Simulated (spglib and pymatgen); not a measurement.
```cif
data_Cl24Cu8Rb8
_chemical_formula_sum 'Rb8 Cu8 Cl24'
_space_group_name_H-M_alt 'C2/c'
_space_group_IT_number 15
_space_group_name_Hall '-C 2yc'
_cell_length_a 12.21397
_cell_length_b 6.99294
_cell_length_c 12.56544
_cell_angle_alpha 90.000
_cell_angle_beta 90.620
_cell_angle_gamma 90.000
loop_
_atom_site_label
_atom_site_type_symbol
_atom_site_symmetry_multiplicity
_atom_site_Wyckoff_symbol
_atom_site_fract_x
_atom_site_fract_y
_atom_site_fract_z
_atom_site_occupancy
Rb1 Rb 8 f 0.33347 0.01823 0.62523 1
Cu1 Cu 4 e 0.00000 0.04498 0.75000 1
Cu2 Cu 4 a 0.00000 0.00000 0.00000 1
Cl1 Cl 8 f 0.07106 0.19406 0.13765 1
Cl2 Cl 8 f 0.33724 0.48412 0.08887 1
Cl3 Cl 8 f 0.08667 0.72527 0.15043 1
```

Task: With the formal charges Rb +1, Cu +2, Cl -1, give the electrostatic site potentials and the Ewald energy per formula unit.

Result: Ewald energy -34.41 eV per RbCuCl3 (-3320 kJ/mol). Potentials: Rb (8f) -7.90 V, Cu (4e) -16.01 V, Cu (4a) -15.92 V, Cl (8f at 0.071, 0.194, 0.138) 10.24 V, Cl (8f at 0.337, 0.484, 0.089) 9.42 V, Cl (8f at 0.087, 0.725, 0.150) 9.34 V (zero of potential: the cell average). This is the point-charge term alone, without repulsion, polarisation or covalency.

Structure: Materials Project mp-568857, relaxed with DFT. (spglib and pymatgen; tolerance 0.01 Å.)
